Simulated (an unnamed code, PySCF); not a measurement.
Precursor series Nb OH-NH2. Gas-phase values, no solvent. One relaxed conformer stands for each flexible species; it need not be the lowest.

Quantity: redistribution energy (mixed species minus the weighted end members), in kJ/mol.

Level 1: TPSSh-D3(BJ)/def2-TZVP // PBE-D3(BJ)/def2-SVP (PySCF)
Level 2: PBE/6-31G* (LANL2DZ on Nb) // PBE-D3(BJ)/def2-SVP (PySCF)
Level 3: SVWN5/6-31G* (LANL2DZ on Nb) // PBE-D3(BJ)/def2-SVP (PySCF)
Level 4: HF/def2-TZVPP // PBE-D3(BJ)/def2-SVP (unnamed code)

```csv
species,level 1,level 2,level 3,level 4
4 of 5 OH replaced by NH2: [Nb(OH)(NH2)4],-10.44,-9.62,-10.94,-12.16
1 of 5 OH replaced by NH2: [Nb(OH)4(NH2)],-7.80,-5.58,[?],[?]
3 of 5 OH replaced by NH2: [Nb(OH)2(NH2)3],-12.49,4.02,[?],-34.28
2 of 5 OH replaced by NH2: [Nb(OH)3(NH2)2],-15.49,-6.33,[?],-27.68
```

Problem. Complete the blanks.

Solution. 
- 1 of 5 OH replaced by NH2: [Nb(OH)4(NH2)], level 3: -6.26
- 1 of 5 OH replaced by NH2: [Nb(OH)4(NH2)], level 4: -13.68
- 3 of 5 OH replaced by NH2: [Nb(OH)2(NH2)3], level 3: 0.97
- 2 of 5 OH replaced by NH2: [Nb(OH)3(NH2)2], level 3: -8.58
